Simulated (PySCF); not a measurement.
Gas-phase reaction: 2 BCl₂ + 4 H₂BNH₂ → 2 BCl₂NH₂ + 4 BH₃ + N₂

Method: PySCF energies (xtb for GFN2) plus ideal-gas RRHO corrections (1 bar). † marks an energy on the PBE0/def2-TZVP geometry and frequencies; other levels use their own. CCSD(T) freezes the core. Open shells (unrestricted): BCl₂ (multiplicity 2); the rest are closed-shell singlets. GFN2 has no spin-polarisation term. H₂BNH₂, BCl₂NH₂: computed as isolated molecules; such fragments, hydroxides, amides, oligomers or adducts are transient or little studied in the gas. CCSD(T) isn't extrapolated to the basis-set limit; its ΔH°(298 K) is -26.4 kJ in def2-SVP and -33.6 kJ in def2-TZVPP. The harmonic model lacks anharmonicity and excited electronic states, which grow with temperature; levels with a mode under 35 cm⁻¹ are left out. Internal rotation in BCl₂NH₂ is treated as a harmonic vibration of one conformer, which makes the entropy rough.

```tsv
level	ΔE electronic, kJ	ΔH°(298 K), kJ	ΔS°(298 K), J/K	ΔG°(1800 K), kJ
CCSD(T)/def2-TZVPP†	15	-34	79	-202
GFN2-xTB	39	-5	84	-183
PBE/def2-SVP	132	85	81	-86
PBE/def2-TZVP†	116	66	79	-102
r2SCAN/def2-TZVP†	107	58	79	-111
LDA/def2-TZVP†	195	146	79	-23
ωB97X-V/def2-TZVP†	16	-33	79	-202
```
ΔH° is lowest at CCSD(T)/def2-TZVPP† and highest at LDA/def2-TZVP†. No reference value is set beside these.
